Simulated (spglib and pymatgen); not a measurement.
## GaPt3: a form to analyse

```cif
data_GaPt3
_chemical_formula_sum 'Ga1 Pt3'
_space_group_name_H-M_alt 'Pm-3m'
_space_group_IT_number 221
_space_group_name_Hall '-P 4 2 3'
_cell_length_a 3.90988
_cell_length_b 3.90988
_cell_length_c 3.90988
_cell_angle_alpha 90.000
_cell_angle_beta 90.000
_cell_angle_gamma 90.000
loop_
_atom_site_label
_atom_site_type_symbol
_atom_site_symmetry_multiplicity
_atom_site_Wyckoff_symbol
_atom_site_fract_x
_atom_site_fract_y
_atom_site_fract_z
_atom_site_occupancy
Ga1 Ga 1 a 0.00000 0.00000 0.00000 1
Pt1 Pt 3 c 0.00000 0.50000 0.50000 1
```

Problem. Compute the powder pattern for neutron radiation (λ = 1.5401 Å).

Solution. Simulated powder pattern, neutron, λ = 1.5401 Å (kinematic, ideal powder, no thermal factors, coherent scattering alone; the 30 strongest lines at most, above 1 %, up to 2θ = 90°):

```csv
2θ (°),d (Å),I/Imax (%),hkl
39.89,2.257,98,(111)
46.39,1.955,57,(200)
67.71,1.382,63,(220)
81.57,1.179,100,(311)
86.04,1.129,32,(222)
```

The structure is the DFT-relaxed one (GGA, GGA+U or r2SCAN) of Materials Project entry mp-11407. (spglib and pymatgen; tolerance 0.01 Å.)
